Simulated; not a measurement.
Constitutional and geometric isomers with formula C3H4O. Isolated molecules, 0 K electronic values unless said otherwise. One relaxed conformer stands for each flexible species; it need not be the lowest. Strings in code marks are SMILES.

Quantity: electronic energy of isomers of C3H4O relative to `C=CC=O` (C–C–C–O torsion 180°), in kcal/mol. The restricted reference of `C=C=CO` and `C=CC=O` is unstable towards unrestricted orbitals.

A: `C=C=CO`
B: `O=C1CC1`
C: `OC1=CC1` (H–O–C–C torsion 180°)

Problem. Put the candidates in order of electronic energy of isomers of C3H4O relative to `C=CC=O` (C–C–C–O torsion 180°), lowest first, for frozen-core CCSD(T)/cc-pVTZ // PBE-D3(BJ)/def2-TZVP.

Solution. B (20.9 kcal/mol), A (25.5 kcal/mol), C (43.9 kcal/mol)
